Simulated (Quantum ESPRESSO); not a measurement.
Field gradients of Rb2AlInBr6 from the PAW reconstruction of the field gradient on a scalar-relativistic PBE ground state (a modified build of Quantum ESPRESSO, JTH datasets). The input of pw.x:

```
&CONTROL
  calculation = 'scf'
  prefix = 'x'
  pseudo_dir = './pseudo'
  outdir = './out'
  tprnfor = .true.
/
&SYSTEM
  ibrav = 0
  nat = 10
  ntyp = 4
  ecutwfc = 40
  ecutrho = 160
  occupations = 'fixed'
  nbnd = 42
/
&ELECTRONS
  conv_thr = 1e-11
/
ATOMIC_SPECIES
Rb 85.468 Rb.GGA_PBE-JTH.UPF
Al 26.982 Al.GGA_PBE-JTH.UPF
In 114.818 In.GGA_PBE-JTH.UPF
Br 79.904 Br.GGA_PBE-JTH.UPF
CELL_PARAMETERS angstrom
    0.000000000000     5.667420000000     5.667420000000
    5.667420000000     0.000000000000     5.667420000000
    5.667420000000     5.667420000000     0.000000000000
ATOMIC_POSITIONS crystal
Rb     0.750000000000     0.750000000000     0.750000000000
Rb     0.250000000000     0.250000000000     0.250000000000
Al     0.000000000000     0.000000000000     0.000000000000
In     0.500000000000     0.500000000000     0.500000000000
Br     0.775950000000     0.224050000000     0.224050000000
Br     0.224050000000     0.775950000000     0.775950000000
Br     0.224050000000     0.775950000000     0.224050000000
Br     0.775950000000     0.224050000000     0.775950000000
Br     0.224050000000     0.224050000000     0.775950000000
Br     0.775950000000     0.775950000000     0.224050000000
K_POINTS automatic
4 4 4 0 0 0
```
Geometry: a computed entry of the Materials Project; it was not checked against measured cells. It is Rb2AlInBr6 in Fm-3m; whether this form has been observed was not checked. Stability against distortions was not tested.

Vzz is the sum of three terms, each taken along its main axis: the smooth valence density, the ions (nucleus and frozen core) with the augmentation charges of all other spheres, and the all-electron minus smooth density in the atom's own sphere. The split hangs on the datasets.  Cores are frozen. Against all-electron runs on small test molecules, this scheme's |Vzz| missed by −5 % on Br.

```csv
site,smooth valence density,ions and other spheres,own sphere,Vzz (a.u.)
"Br (atoms 5, 6, 7, 8, 9, 10)",-0.042,0.114,?,?
```

**Question.** What belongs in the gaps?

**Answer.** 
- Br (atoms 5, 6, 7, 8, 9, 10), own sphere: 2.721
- Br (atoms 5, 6, 7, 8, 9, 10), Vzz (a.u.): 2.794
